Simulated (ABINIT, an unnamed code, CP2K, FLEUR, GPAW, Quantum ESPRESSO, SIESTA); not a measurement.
## Code comparison for Be5Pt (P1, 6 atoms in the cell)

Self-consistent single point, at a second geometry (lattice scaled by 0.98). First geometry:

```
Be5Pt
1.0
    0.00000     2.98130     2.98130
    2.98130     0.00000     2.98130
    2.98130     2.98130     0.00000
Be Pt
5 1
Direct
  0.25693   0.26616   0.24625
  0.63690   0.61105   0.12134
  0.60390   0.12570   0.62981
  0.61243   0.62373   0.64228
  0.12997   0.63446   0.61194
  0.00987   0.98889   0.99839
```

Shared settings, as the unnamed code writes them: kpoints.mp_grid.grid = 5 5 5; scf.occupations.method = fermi_dirac; scf.occupations.width = 0.136 eV. Potentials and cutoffs stand in the table.

| code | model | ΔF from the first geometry (meV/atom) | pressure (GPa) | largest force (eV/Å) | cutoff |
|---|---|---|---|---|---|
| SIESTA | GGA PBEsol, numerical atomic orbitals DZP, PseudoDojo PBEsol standard norm-conserving potentials (rewritten from UPF to PSML) | 7.5 | 8.51 | 1.167 | grid 350 Ry |
| GPAW | PBEsol, GPAW PAW datasets PBEsol (made by gpaw-setup) | 14.9 | 10.58 | 1.035 | 800 eV |
| Quantum ESPRESSO | PBEsol, PSlibrary PAW (PBE) pseudopotentials | 13.8 | 10.26 | 1.041 | 45 Ry |
| unnamed code | PBEsol, default PAW files made with PBE | 14.2 | 10.36 | 1.033 | 420 eV |
| ABINIT | PBEsol, norm-conserving pseudopotentials (PseudoDojo nc-sr-04 PBEsol standard) | 15.9 | 10.93 | 1.042 | 44 Ha |
| FLEUR | PBEsol, all-electron FLAPW (FLEUR), scalar-relativistic valence | 14.1 | – | 1.039 | Kmax 4.4 1/bohr |
| CP2K | PBEsol, GPW, DZVP-MOLOPT-SR-GTH basis, GTH-PBE potentials (GTH_POTENTIALS) | 14.1 | 10.45 | 1.110 | grid 600 Ry |

Size of the force on each atom (eV/Å): Sizes of forces hide their directions.

| code | Be1 | Be2 | Be3 | Be4 | Be5 | Pt6 |
|---|---|---|---|---|---|---|
| SIESTA | 0.621 | 0.743 | 0.872 | 1.167 | 0.354 | 0.897 |
| GPAW | 0.458 | 0.634 | 0.768 | 1.035 | 0.350 | 0.840 |
| Quantum ESPRESSO | 0.458 | 0.638 | 0.772 | 1.041 | 0.349 | 0.843 |
| unnamed code | 0.457 | 0.633 | 0.768 | 1.033 | 0.349 | 0.837 |
| ABINIT | 0.464 | 0.639 | 0.773 | 1.042 | 0.352 | 0.843 |
| FLEUR | 0.459 | 0.636 | 0.772 | 1.039 | 0.349 | 0.844 |
| CP2K | 0.497 | 0.697 | 0.820 | 1.110 | 0.318 | 0.873 |

A dash marks a value that a program does not give, or that is left out as unsure.

On the unnamed code's run: spin-orbit coupling is off. Spin polarisation is off.

The spread over the programs that give each value: ΔF from the first geometry within 8.4 meV/atom; pressure within 2.42 GPa; largest force within 0.134 eV/Å.

SIESTA and CP2K use small atom-centred bases, whose incompleteness enters pressures, forces and empty levels differently from a plane-wave cutoff. FLEUR treats all electrons, but the usual bases taken here (sphere radii, linearisation, local orbitals, empty states) were not tested for convergence, so the values are no reference for the others. The unnamed code's pressure is given at a fixed set of plane waves, as the other plane-wave codes print theirs; with its correction for the finite basis it is 10.40 GPa. In the pressure, SIESTA (by 1.96) lies more than 1 GPa from the median of the plane-wave programs. In the force vectors, SIESTA (by 0.165) lies more than 0.08 eV/Å from the median of the plane-wave programs.

The starting cell comes from a database of computed structures (which also holds hypothetical and non-ambient phases and stackings), without a prior relaxation at this level. Its atoms were displaced at random from the sites of space group no. 216. For this run, on top of that: lattice scaled by 0.98.

Keys are those of the unnamed code.
